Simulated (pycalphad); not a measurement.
An equivalent pycalphad script:

```python
from pycalphad import Database, equilibrium, calculate, variables as v
import numpy as np
db = Database('COST507.tdb')
comps = ['MG', 'AL', 'CU', 'VA']
phases = ['ALCU_DELTA', 'ALCU_EPSILON', 'ALCU_ETA', 'ALCU_PRIME', 'ALCU_THETA', 'ALCU_ZETA', 'ALMG_BETA', 'ALMG_EPS', 'ALMG_GAMMA', 'BCC_A2', 'CUMG2', 'FCC_A1', 'GAMMA_D83', 'GAMMA_H', 'HCP_A3', 'LAVES_C15', 'LAVES_C36', 'LIQUID', 'QPHASE', 'SPHASE', 'TAU', 'VPHASE']
eq = equilibrium(db, comps, phases, {v.X('AL'): 0.0212, v.X('CU'): 0.0094, v.T: np.arange(1050, 349, -20), v.P: 101325, v.N: 1}, output=['HM', 'SM'])
```

Computed with pycalphad from the COST 507 light-alloy database (1999), at 1 atm. The database dates from 1999; later assessments differ in places, in temperatures and in the compounds included. Phase fractions are per mole of atoms. Diffusion is slow at the low end, where real alloys seldom reach equilibrium.

Results at three of the temperatures:

```
T = 990.00 K, P = 101325 Pa, N = 1 mol of atoms
G = -47751 J/mol, H = 28074 J/mol, S = 76.59 J/(mol K)  (SER reference)
chemical potentials (J/mol): Mg -46598, Al -74902, Cu -105444
phase             fraction      x(Mg)      x(Al)      x(Cu)
LIQUID              1.0000     0.9694     0.0212     0.0094
```

```
T = 830.00 K, P = 101325 Pa, N = 1 mol of atoms
G = -36415 J/mol, H = 15657 J/mol, S = 62.74 J/(mol K)  (SER reference)
chemical potentials (J/mol): Mg -35655, Al -54083, Cu -74939
phase             fraction      x(Mg)      x(Al)      x(Cu)
HCP_A3              0.8730     0.9865     0.0133   0.000164
LIQUID              0.1270     0.8519     0.0752     0.0729
```

```
T = 670.00 K, P = 101325 Pa, N = 1 mol of atoms
G = -27066 J/mol, H = 9644 J/mol, S = 54.79 J/(mol K)  (SER reference)
chemical potentials (J/mol): Mg -26417, Al -40021, Cu -64723
phase             fraction      x(Mg)      x(Al)      x(Cu)
HCP_A3              0.9719     0.9878     0.0122    2.3e-05
LAVES_C36           0.0281     0.3337     0.3322     0.3341
```

Changes of the phase set, refined by bisection:

```json
[
 {"T (°C)": "630.5", "phases above": "liquid", "phases below": "hcp + liquid"},
 {"T (°C)": "527.3", "phases above": "hcp + liquid", "phases below": "hcp + LAVES_C15 + liquid"},
 {"T (°C)": "526.6", "phases above": "hcp + LAVES_C15 + liquid", "phases below": "hcp + LAVES_C15"},
 {"T (°C)": "419.8", "phases above": "hcp + LAVES_C15", "phases below": "hcp + LAVES_C15 + LAVES_C36"},
 {"T (°C)": "409.4", "phases above": "hcp + LAVES_C15 + LAVES_C36", "phases below": "hcp + LAVES_C36"},
 {"T (°C)": "251.6", "phases above": "hcp + LAVES_C36", "phases below": "hcp + LAVES_C36 + QPHASE"}
]
```

Database names, with the compositions (at.%) that they take in these runs: LAVES_C15: Cu 37-39 Mg 33 Al 28; LAVES_C36: Al 33-36 Cu 30-34 Mg 33; QPHASE: Al 44 Mg 38 Cu 19. HCP_A3 is hcp.
